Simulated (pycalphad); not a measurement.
CALPHAD calculation (pycalphad, COST 507 light-alloy database (1999)), 1 atm. These are 1990s assessments: newer ones move some temperatures and phases.

**Sn-95.7Zn (at.%): equilibrium cooling sequence**

```
T (°C)       phases above         phases below
------  -----------------  -------------------
400.7              liquid    hcp (Zn) + liquid
198.5   hcp (Zn) + liquid  bct (Sn) + hcp (Zn)
```

Changes were sought between steps of 20 K, so a narrower field can be missed.
